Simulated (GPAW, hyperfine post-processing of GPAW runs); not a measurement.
# Reading the 7Li spectrum of LiFeF4

Calculated values: DFT, revPBE+U, plane-wave PAW, GPAW setups, collinear spin, scalar-relativistic (GPAW), contact and point-dipole shifts scaled to 320 K with Θ = 0 K (a pure Curie law); spin-only moments, above the ordering temperature.

```
Fe F Li
1.0
     0.00000    6.15790    0.00000
    -2.76389    0.00000    4.72579
     5.38141   -1.53948    0.00000
Fe F Li
2 8 2
Direct
  0.00000 0.00000 0.00000
  0.50000 0.00000 0.00000
  0.45504 0.22324 0.82015
  0.95504 0.22324 0.82015
  0.30821 0.24510 0.23282
  0.80821 0.24510 0.23282
  0.04496 0.77676 0.17985
  0.54496 0.77676 0.17985
  0.19179 0.75490 0.76718
  0.69179 0.75490 0.76718
  0.25000 0.50000 0.00000
  0.75000 0.50000 0.00000
```

7Li MAS at 7.05 T (116.7 MHz), 60 kHz, 320 K; contact and dipolar shift alone, no orbital or quadrupolar part; lines under 1.5 % of the strongest are left out. Lines of the NMR spectrum (strongest = 100):

```csv
position (ppm),intensity
-2140.1,5.5
-1625.9,20
-1111.6,52
-597.3,100
-83.0,81
431.3,68
945.6,36
1459.9,40
1974.2,50
2488.5,35
3002.8,18
3517.1,6.6
4031.4,1.9
```

**Question.** Which lines are isotropic ones rather than spinning sidebands, and which Li atoms give them?

Sidebands are spaced by 514 ppm (the spinning rate over the resonance of 116.7 MHz). An isotropic line need not be the tallest: it is the area-weighted centre of its own family of sidebands, and the one that stays put when the rate is changed. Isotropic shifts: 431 ppm for atom 11 and the 1 atom equivalent to it (4 Fe through links of 93° (4) and 106° (4)), reduced anisotropy 2887 ppm.

Measured cost of this study's runs, whether or not they are used above (GPAW, SCF, LiFeF4, 12 atoms, k-mesh 3×4×4), all on 4 MPI ranks of Intel Xeon Platinum 8259CL at 2.50GHz (Skylake/Cascade Lake), shared host:

| level | cutoff | runs | wall time |
| --- | --- | --- | --- |
| revPBE+U, spin-polarised | 500 eV | 4 | 91 s to 2.4 min each |
| revPBE, spin-polarised | 500 eV | 1 | 90 s |
| LDA+U, spin-polarised | 500 eV | 1 | 95 s |
| revPBE+U, spin-polarised | 650 eV | 1 | 3.1 min |

[Logs are printed without paths, hosts, clocks, repeated set-up lines and the standing remarks that a program may print on its own settings, such as how far it seeks lower states.]

[Hosts, paths, dates, database ids (printed as entryN), source tags and the programs' standing remarks are cut or masked in the printed files.]
